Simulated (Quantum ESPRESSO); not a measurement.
Rb₂NaScBr₆, space group Fm-3m (No. 225):

```yaml
crystal:
  lattice:
    - [0.00000, 5.57814, 5.57814]
    - [5.57814, 0.00000, 5.57814]
    - [5.57814, 5.57814, 0.00000]
  atoms:
    - { symbol: Rb, position: [0.75000, 0.75000, 0.75000] }
    - { symbol: Rb, position: [0.25000, 0.25000, 0.25000] }
    - { symbol: Na, position: [0.50000, 0.50000, 0.50000] }
    - { symbol: Sc, position: [0.00000, 0.00000, 0.00000] }
    - { symbol: Br, position: [0.76158, 0.23842, 0.23842] }
    - { symbol: Br, position: [0.23842, 0.76158, 0.76158] }
    - { symbol: Br, position: [0.23842, 0.76158, 0.23842] }
    - { symbol: Br, position: [0.76158, 0.23842, 0.76158] }
    - { symbol: Br, position: [0.23842, 0.23842, 0.76158] }
    - { symbol: Br, position: [0.76158, 0.76158, 0.23842] }
```
The geometry is a computed Materials Project entry, not a measured one. It is Rb2NaScBr6 in Fm-3m; whether this form has been observed was not checked. Stability against distortions was not tested. The run has no spin polarisation.

| site | Wyckoff letter | site symmetry |
|---|---|---|
| Rb | c | -43m |
| Na | b | m-3m |
| Sc | a | m-3m |
| Br | e | 4mm |

Cores are frozen. Against all-electron runs on small test molecules, this scheme's |Vzz| missed by −5 % on Br.

Question: Where does symmetry force the field gradient to vanish or to be axial, and what does a PBE PAW density (pw.x of a modified build of Quantum ESPRESSO, JTH datasets) with the all-electron reconstruction of Petrilli and co-workers give?

Answer: 
| site | by symmetry | Vzz (a.u.) | η_Q |
|---|---|---|---|
| Rb | vanishes (cubic site) | 0 | – |
| Na | vanishes (cubic site) | 0 | – |
| Sc | vanishes (cubic site) | 0 | – |
| Br | axial, η = 0 (an axis of order 3 or more) | 1.348 | 0.00 |
